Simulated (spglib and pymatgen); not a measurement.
**Lu₂MgSe₄: one structure**

```
Lu2MgSe4
1.0
    0.00000     5.71768     5.71768
    5.71768     0.00000     5.71768
    5.71768     5.71768     0.00000
Mg Lu Se
2 4 8
Direct
  0.25000   0.25000   0.25000
  0.00000   0.00000   0.00000
  0.62500   0.12500   0.62500
  0.62500   0.62500   0.62500
  0.12500   0.62500   0.62500
  0.62500   0.62500   0.12500
  0.86911   0.86911   0.39267
  0.38089   0.85733   0.38089
  0.86911   0.86911   0.86911
  0.85733   0.38089   0.38089
  0.86911   0.39267   0.86911
  0.38089   0.38089   0.85733
  0.39267   0.86911   0.86911
  0.38089   0.38089   0.38089
```

Problem. Give the reciprocal lattice vectors (with 2π) and the volume of the Brillouin zone.

Solution. rows in 1/Å:
```
-0.5495   0.5495   0.5495
 0.5495  -0.5495   0.5495
 0.5495   0.5495  -0.5495
```

Zone volume 0.6635 Å⁻³.

Problem. Reduce the Γ-centred 8×8×8 Monkhorst–Pack mesh by symmetry and time reversal: how many points are left?

Solution. 29 of 512.

Problem. Give a standard band path and its points in this reciprocal basis.

Solution. One answer among several that fit: the path of Hinuma et al. (seekpath, lattice type cF2): Γ–X, X–U, K–Γ, Γ–L, L–W, W–X.

```
point      k1      k2      k3
-----  ------  ------  ------
Γ      0.0000  0.0000  0.0000
X      0.5000  0.0000  0.5000
U      0.6250  0.2500  0.6250
K      0.3750  0.3750  0.7500
L      0.5000  0.5000  0.5000
W      0.5000  0.2500  0.7500
```

Structure: Materials Project mp-10191, relaxed with DFT. Analysis: spglib and pymatgen, 0.01 Å.
